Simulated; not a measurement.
A user runs the unnamed code on Cd2Os (P1, 6 atoms in the cell) and asks whether the run is sound. The aim is a self-consistent single point with DFT, PBE, plane waves, default PAW files.

Cell that was meant: a = 6.0080 Å, b = 6.0080 Å, c = 6.0080 Å, α = 60.00°, β = 60.00°, γ = 60.00°.

Part of the input:

Input for the unnamed code:
```yaml
  xc: pbe
  pseudopotentials: { kind: paw }
scf:
  occupations: { method: fermi_dirac, width: 0.147 Ry }
output:
  forces: true
  eigenvalues: true
```

Log, with long lists cut:

```
WARN basis.ecutwfc = 420 eV, the default
WARN dft: RAYON_NUM_THREADS=1 ignored (pool sized by the plan → 1); use --threads N
   [... lines left out ...]
Symmetry: 1 space group operations
Space group: P1 (ITA 1), of the structure as read, at distance tolerance 5.4e-5 Å
k-points: 36 of 64 (time reversal used)
Initial density: superposition of atomic densities (neutral atoms: chi_scale 0, normalization atom), corrected by the library's trained network
Initial wavefunctions: pseudopotential atomic-orbital guess
Eigensolver: davidson
Functional: x = pbe(κ = 0.804, μ = 0.2195149727645171), c = pbe(β = 0.06672455060314922)
SCF iter   1: F=—  HF=-55809.868037 eV  |F-HF|=—  |Δ(HF+E_count)|=         —  Δρ=2.08e-2  dr2=1.98e0  ethr=1.77e-3  ⟨swp⟩=7.1  Hψ=23040  notcnv=0
all-band conjugate gradients solve this SCF's bands
preconditioner: auto → Kerker (q_TF=auto, 2.589 Å⁻¹)
SCF iter   2: F=—  HF=-55809.683607 eV  |F-HF|=—  |Δ(HF+E_count)|=   1.84e-1  Δρ=1.26e-2  dr2=8.45e-1  ethr=1.76e-3  ⟨swp⟩=1.0  Hψ=6156  notcnv=0
   [... lines left out ...]
SCF iter   6: F=—  HF=-55809.541721 eV  |F-HF|=—  |Δ(HF+E_count)|=   1.45e-4  Δρ=5.20e-5  dr2=4.71e-6  ethr=6.67e-8  ⟨swp⟩=2.6  Hψ=6425  notcnv=0
SCF iter   7: F=—  HF=-55809.541722 eV  |F-HF|=—  |Δ(HF+E_count)|=   1.24e-6  Δρ=9.99e-6  dr2=1.24e-7  ethr=4.20e-9  ⟨swp⟩=2.0  Hψ=5740  notcnv=0
SCF iter   8: F=-55809.541723 eV  HF=-55809.541723 eV  |F-HF|=3.07e-9  |Δ(HF+E_count)|=   1.11e-7  Δρ=1.90e-6  dr2=4.41e-9  ethr=8.93e-11  ⟨swp⟩=7.0  Hψ=17837  notcnv=0
SCF 1 converged in 8 iterations: F = -55809.541723 eV  dr2 = 4.41e-9
Free energy (F): -55809.541723 eV
Internal energy: -55753.323303 eV  (E = F + TS)
E sigma→0 (E₀):  -55781.432513 eV
Entropy (-TS):   -56.218419 eV (-9369.737 meV/atom)
Fermi energy:    11.857004 eV
--- Forces (eV/Å), atoms counted from 1 ---
  atom   1  Cd     0.18041091     0.01871737    -0.03010269
  atom   2  Cd    -0.04140615     0.10142790     0.07212530
  atom   3  Cd    -0.02342817     0.10783431    -0.15178390
  atom   4  Cd    -0.09208156    -0.24131718     0.09725942
  atom   5  Os    -0.01450349     0.00501952     0.00617183
  atom   6  Os    -0.00898991     0.00831723     0.00632913
--- Stress (GPa, compression-positive) ---
        6.729850       0.020687       0.000582
        0.020687       6.766458      -0.032777
        0.000582      -0.032777       6.738269
  P = ⅓ Tr σ = 6.7449 GPa (67.449 kbar)
  The stress holds the Pulay correction. Without it, at fixed plane waves, as pw.x and ABINIT print it: P = 6.6975 GPa
```

Task: Is anything amiss in this input, and did it matter?

Result: The run is not sound. The fault is a smearing width that is far too large. A width of many tenths of an electronvolt moves electrons far across the Fermi level or the gap, and the free energy and its derivatives carry a large smearing term. To fix it, use a width small against the gap or band features. The run converged in 8 iterations without an error; against the sound input the free energy drops by 5.38 eV/atom, the pressure goes from -16.69 to 6.74 GPa and the largest force goes from 0.259 to 0.276 eV/Å.

The sound input it was made from differs as follows (other fixes are possible):
```diff
-  occupations: { method: fermi_dirac, width: 0.147 Ry }
+  occupations: { method: fermi_dirac, width: 0.0073 Ry }
```

With that input, the run converged in 7 iterations: free energy E − TS (on the zero of these files) -55777.2795 eV; Fermi level (on the code's own zero) 11.38 eV; pressure -16.69 GPa; largest force (vector length) 0.259 eV/Å (DFT, PBE, plane waves, default PAW files).

On the sound input: the starting cell was generated: these elements placed on a structure prototype, without a prior relaxation; it need not be a known phase or ordering of this composition. Its atoms were displaced at random. Spin polarisation is off. With a pressure of about -17 GPa the cell is away from its equilibrium volume at this level. The unnamed code's pressure includes its estimate of the finite-basis (Pulay) stress.
